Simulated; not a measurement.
Job for the program: R-PBE0/def2-TZVPPD on PH3 (SMILES P) with ghost functions, monomers drawn apart or pushed together. Files ending in .json are basis or fitting sets from the Basis Set Exchange.

Input for the program:
```yaml
crystal:
  periodic: [false, false, false]
  atoms:
    - {symbol: P, position_ang: [-0.02085188, -0.23213060, 0.45187496]}
    - {symbol: H, position_ang: [0.04990903, -0.33485488, -0.96146036]}
    - {symbol: H, position_ang: [-1.43401755, -0.15796608, 0.48059110]}
    - {symbol: H, position_ang: [0.15194675, 1.17264521, 0.46321090]}
basis:
  gaussian:
    orbitals: def2-TZVPPD.json
    ghost_atoms:
      - {symbol: C, position_ang: [0.65914308, -0.98170666, 4.72107676]}
      - {symbol: C, position_ang: [-0.25821762, 0.10348219, 4.41595082]}
      - {symbol: N, position_ang: [-0.98176289, 0.95959098, 4.16039445]}
      - {symbol: H, position_ang: [1.02070077, -1.42049228, 3.79058649]}
      - {symbol: H, position_ang: [1.50834469, -0.60711400, 5.29301150]}
      - {symbol: H, position_ang: [0.15217979, -1.75023081, 5.30496874]}
hamiltonian:
  xc: {name: PBE0}
scf: {lower_state_search: off}
```

Program output:

```
WARN dft: RAYON_NUM_THREADS=1 ignored (pool sized by the plan → 1); use --threads N
Functional definition: PBE0
these checks for a lower state are left out or cut short: stability, starts, cluster_reference, orbital_swaps, neighbouring_geometries, increment
integrals: 0.16 GiB planned
1162 factors; their error is unknown
mean field: 1.36 GiB planned
mean field evaluation 1: about -9333.5585 eV, gradient 1.1e1 eV
mean field evaluation 2: about -9333.7946 eV, gradient 8.3e0 eV
mean field evaluation 4: about -9333.9543 eV, gradient 2.7e-1 eV
mean field evaluation 8: about -9333.9708 eV, gradient 3.2e-2 eV
mean field -9333.97075544 eV, -343.0170984699 hartree, gradient 1.5e-6 eV, S^2 0.000000; 0 other end points of the search recorded, 0 dependent functions left out
reference -9333.97078420 eV, -343.0170995268 hartree; 9, 9 occupied and 252, 252 virtual orbitals, 1162 factors
Total energy: -9333.97078420 eV, -343.0170995268 hartree
Checks for a lower state left out: stability, starts, cluster_reference, orbital_swaps, neighbouring_geometries, increment
```

Self-consistency was reached.

Cost: roughly 4 core-seconds.
